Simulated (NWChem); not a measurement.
```tsv
	SMILES	formula	geometry optimised at
A	CC(=O)B(O)F	C2H4BFO2	B3LYP/6-31G* (spherical d)
B	O=CB(F)CO	C2H4BFO2	B3LYP/6-31G* (spherical d)
C	FBOC(=O)C	C2H4BFO2	B3LYP/6-31G* (spherical d)
D	CC(=O)[SiH3]	C2H6OSi	PBE0/def2-SVP
```

**Question.** Rank by dipole moment, lowest first, as NWChem gives it at LDA (Slater exchange, VWN5)/def2-TZVP. Flexible species stand in one conformer each, which need not be the lowest.

**Answer.** B (1.28 D), A (1.66 D), D (2.44 D), C (2.83 D)
